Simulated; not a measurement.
The compound is TiO2 (1T sheet).

The cell holds 3 atoms: 1 Ti and 2 O. Cell: a = 2.958 Å, b = 2.958 Å, c = 28.557 Å, α = 90.0°, β = 90.0°, γ = 120.0°. Vacuum lies along c.

```xyz
3
Lattice="0.0000 2.0914 2.0914 2.0914 -2.0914 0.0000 16.4876 16.4876 -16.4876" Properties=species:S:1:pos:R:3
Ti    5.3055    5.3055   -5.3055
O     7.2544    5.1630   -5.1630
O     5.4480    5.4480   -3.3566
```

The structure was relaxed with PBEsol. The structure was generated from a model, not taken from a measurement. The runs that relaxed it are not among those shown. The program's search for lower electronic states was switched off, so nothing shows that the state found is the lowest. PAW set soft_2, made with PBE.

A constrained-RPA run (non-magnetic PBEsol; Ti d, bands c1 to c5, 6×6×1 mesh, medium accuracy) builds 5 functions on bands 4.4 eV wide, with 0.0 electrons in the window. The bare on-site interaction is 15.9 eV and the bare J 0.52 eV.

Estimate U, U′ and J.

On the Ti d shell, U = 4.50 eV (28 % of the bare value), U′ = 3.68 eV, J = 0.39 eV.

The parent state is non-magnetic and the interaction static (zero frequency); U depends on the window and the orbitals, so it belongs to this model alone.

Cost of the run (SCF and constrained RPA, PBEsol, TiO2, 3 atoms, k-mesh 9×9×1, cutoff 420 eV, screening k-mesh 6×6×1): 38 s of wall time on 8 threads of Arm Neoverse V2, shared host.

[Paths, hosts, dates, memory and timing lines, banners, echoed tables and standing remarks are left out of the program output.]

[Logs are printed without paths, hosts, clocks, repeated set-up lines and the standing remarks that a program may print on its own settings, such as how far it seeks lower states.]

[Runs of the session that timed out or met a known fault of the program may be left out.]

[Hosts, paths, dates, database ids (printed as entryN), source tags and the programs' standing remarks are cut or masked in the printed files.]
